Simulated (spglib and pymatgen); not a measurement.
Er$_{5}$BiAu$_{2}$ in I4/mcm

Space group I4/mcm (No. 140); a = b = 8.0241 Å, c = 12.9505 Å, α = β = γ = 90.00°

```tsv
atom	site	symmetry	x	y	z
Er	4c	4/m..	0.0000	0.0000	0.0000
Er	16l	..m	0.3462	0.1538	0.1394
Bi	4a	422	0.0000	0.0000	0.2500
Au	8h	m.2m	0.1385	0.3615	0.0000
```

**Question.** Expand the sites to the full conventional cell.

**Answer.** 32 atoms, in fractional coordinates:

```tsv
atom	x	y	z
Er	0.0000	0.0000	0.0000
Er	0.0000	0.0000	0.5000
Er	0.5000	0.5000	0.0000
Er	0.5000	0.5000	0.5000
Er	0.1538	0.3462	0.3606
Er	0.1538	0.3462	0.6394
Er	0.1538	0.6538	0.1394
Er	0.1538	0.6538	0.8606
Er	0.3462	0.1538	0.1394
Er	0.3462	0.1538	0.8606
Er	0.3462	0.8462	0.3606
Er	0.3462	0.8462	0.6394
Er	0.6538	0.1538	0.3606
Er	0.6538	0.1538	0.6394
Er	0.6538	0.8462	0.1394
Er	0.6538	0.8462	0.8606
Er	0.8462	0.3462	0.1394
Er	0.8462	0.3462	0.8606
Er	0.8462	0.6538	0.3606
Er	0.8462	0.6538	0.6394
Bi	0.0000	0.0000	0.2500
Bi	0.0000	0.0000	0.7500
Bi	0.5000	0.5000	0.2500
Bi	0.5000	0.5000	0.7500
Au	0.1385	0.3615	0.0000
Au	0.1385	0.6385	0.5000
Au	0.3615	0.1385	0.5000
Au	0.3615	0.8615	0.0000
Au	0.6385	0.1385	0.0000
Au	0.6385	0.8615	0.5000
Au	0.8615	0.3615	0.5000
Au	0.8615	0.6385	0.0000
```

Structure: Materials Project mp-1181438, relaxed with DFT. By spglib and pymatgen, symprec 0.01 Å.
